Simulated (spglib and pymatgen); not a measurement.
```cif
data_Cr4CuGaS8
_chemical_formula_sum 'Cr4 Ga1 Cu1 S8'
_space_group_name_H-M_alt 'P 1'
_space_group_IT_number 1
_cell_length_a 7.06156
_cell_length_b 7.06156
_cell_length_c 7.06156
_cell_angle_alpha 60.000
_cell_angle_beta 60.000
_cell_angle_gamma 60.000
loop_
_space_group_symop_operation_xyz
  'x, y, z'
loop_
_atom_site_label
_atom_site_type_symbol
_atom_site_fract_x
_atom_site_fract_y
_atom_site_fract_z
_atom_site_occupancy
Cr1 Cr 0.12121 0.12121 0.12121 1
Cr2 Cr 0.63637 0.12121 0.12121 1
Cr3 Cr 0.12121 0.63637 0.12121 1
Cr4 Cr 0.12121 0.12121 0.63637 1
Ga1 Ga 0.50000 0.50000 0.50000 1
Cu1 Cu 0.75000 0.75000 0.75000 1
S1 S 0.88371 0.88371 0.88371 1
S2 S 0.34887 0.88371 0.88371 1
S3 S 0.88371 0.34887 0.88371 1
S4 S 0.88371 0.88371 0.34887 1
S5 S 0.36552 0.36552 0.36552 1
S6 S 0.90344 0.36552 0.36552 1
S7 S 0.36552 0.90344 0.36552 1
S8 S 0.36552 0.36552 0.90344 1
```

What is the symmetry of this crystal? Give space group, standard cell and sites.

Cubic, point group -43m, Pearson symbol cF56; the primitive cell holds 14 atoms. Sites, in one of the equivalent choices of origin:

Space group F-43m (No. 216); a = 9.9865 Å, b = 9.9865 Å, c = 9.9865 Å, α = 90.00°, β = 90.00°, γ = 90.00°

```
atom  site  symmetry       x       y       z
----  ----  --------  ------  ------  ------
Cr     16e       .3m  0.8788  0.8788  0.8788
Ga      4b      -43m  0.5000  0.5000  0.5000
Cu      4c      -43m  0.2500  0.2500  0.2500
S      16e       .3m  0.1163  0.1163  0.1163
S      16e       .3m  0.6345  0.6345  0.6345
```

Coordinates from mp-1226247 of the Materials Project (computed, not measured). By spglib and pymatgen, symprec 0.01 Å.
